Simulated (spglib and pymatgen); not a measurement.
Space group Fm-3m (No. 225); a = b = c = 10.496 Å, α = β = γ = 90.00°

```json
[
 {"atom": "Mn", "site": "4b", "symmetry": "m-3m", "x": "0.5000", "y": "0.5000", "z": "0.5000"},
 {"atom": "Mn", "site": "8c", "symmetry": "-43m", "x": "0.2500", "y": "0.2500", "z": "0.2500"},
 {"atom": "Mn", "site": "32f", "symmetry": ".3m", "x": "0.1179", "y": "0.1179", "z": "0.1179"},
 {"atom": "Mn", "site": "48i", "symmetry": "m.m2", "x": "0.1668", "y": "0.1668", "z": "0.5000"},
 {"atom": "C", "site": "24e", "symmetry": "4m.m", "x": "0.0000", "y": "0.0000", "z": "0.2247"}
]
```

Q: Decompose the zone-centre vibrations into irreducible representations and say which are IR or Raman active.

A: Point group m-3m, 29 atoms in the primitive cell, 87 modes. Γ = 3A1g + A2g + 4Eg + 4T1g + 6T2g + 2A2u + 2Eu + 9T1u + 4T2u. Acoustic: T1u. IR active: 8T1u. Raman active: 3A1g + 4Eg + 6T2g. Silent: A2g + 4T1g + 2A2u + 2Eu + 4T2u. (Labels as in phonopy's character tables, standard setting.)

Coordinates from mp-542830 of the Materials Project (computed, not measured). (spglib and pymatgen; tolerance 0.01 Å.)
